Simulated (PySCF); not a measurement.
Constitutional and geometric isomers with formula CH6O2Si. Gas-phase values, no solvent. One relaxed conformer stands for each flexible species; it need not be the lowest. Strings in code marks are SMILES.

Calculation: PySCF 2.14.0 with ωB97X-D3(BJ)/def2-TZVP // B3LYP-D3(BJ)/def2-TZVP. Excitations are Tamm–Dancoff values on a coarser integration grid. The basis has no diffuse functions, so Rydberg states are missing or too high.

```csv
species,S1 excitation (TDA) (eV),HOMO (eV),brightest of the four lowest singlets (TDA) (eV)
`OC[SiH2]O`,6.73,-9.99,[?]
"`CO[SiH2]O` (C–O–Si–O torsion -165°, O–Si–O–H torsion 55°)",[?],-10.69,–
"`OC([SiH3])O` (H–O–C–Si torsion 176°, Si–C–O–H torsion 58°)",7.48,[?],8.31
"`OCO[SiH3]` (H–O–C–O torsion -66°, O–C–O–Si torsion -57°)",7.83,-10.98,–
"`C[SiH](O)O` (O–Si–O–H torsion 118°, O–Si–O–H torsion -51°)",8.21,-10.90,9.28
```

Problem. Fill in the missing entries.

Solution. 
- `OC[SiH2]O`, brightest of the four lowest singlets (TDA) (eV): 8.16
- `CO[SiH2]O` (C–O–Si–O torsion -165°, O–Si–O–H torsion 55°), S1 excitation (TDA) (eV): 7.88
- `OC([SiH3])O` (H–O–C–Si torsion 176°, Si–C–O–H torsion 58°), HOMO (eV): -10.38
